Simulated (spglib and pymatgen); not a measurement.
Data:

```xyz
24
Lattice="6.1500 0.0000 0.0000 0.0000 5.5796 0.0000 0.0000 0.0000 12.0197" Properties=species:S:1:pos:R:3 pbc="T T T"
Sr     1.1557     1.3949     4.0905
Sr     4.9944     4.1847     7.9291
Sr     1.9194     4.1847    10.1004
Sr     4.2307     1.3949     1.9193
B      0.5999     1.3949    11.3973
B      5.5501     4.1847     0.6224
B      2.4751     4.1847     5.3875
B      3.6749     1.3949     6.6322
Pd     0.6946     1.3949     9.2154
Pd     5.4554     4.1847     2.8043
Pd     2.3804     4.1847     3.2055
Pd     3.7696     1.3949     8.8141
Pd     2.6853     1.3949    11.3052
Pd     3.4647     4.1847     0.7144
Pd     0.3897     4.1847     5.2954
Pd     5.7603     1.3949     6.7243
Pd     2.0605     0.0163     7.0375
Pd     4.0895     5.5633     4.9822
Pd     1.0145     5.5633     1.0277
Pd     5.1355     0.0163    10.9920
Pd     5.1355     2.7735    10.9920
Pd     1.0145     2.8061     1.0277
Pd     4.0895     2.8061     4.9822
Pd     2.0605     2.7735     7.0375
```

Problem. Determine the space group and list the independent atoms.

Solution. Orthorhombic, point group mmm, Pearson symbol oP24; the primitive cell holds 24 atoms. Sites, in one of the equivalent choices of origin:

Space group Pnma (No. 62); a = 6.150 Å, b = 5.580 Å, c = 12.020 Å, α = β = γ = 90.00°

| atom | site | symmetry | x | y | z |
|---|---|---|---|---|---|
| Sr | 4c | .m. | 0.1879 | 0.2500 | 0.3403 |
| B | 4c | .m. | 0.0975 | 0.2500 | 0.9482 |
| Pd | 4c | .m. | 0.1129 | 0.2500 | 0.7667 |
| Pd | 4c | .m. | 0.0634 | 0.7500 | 0.4406 |
| Pd | 8d | 1 | 0.1650 | 0.5029 | 0.0855 |

Coordinates from mp-1191090 of the Materials Project (computed, not measured). Analysis: spglib and pymatgen, 0.01 Å.
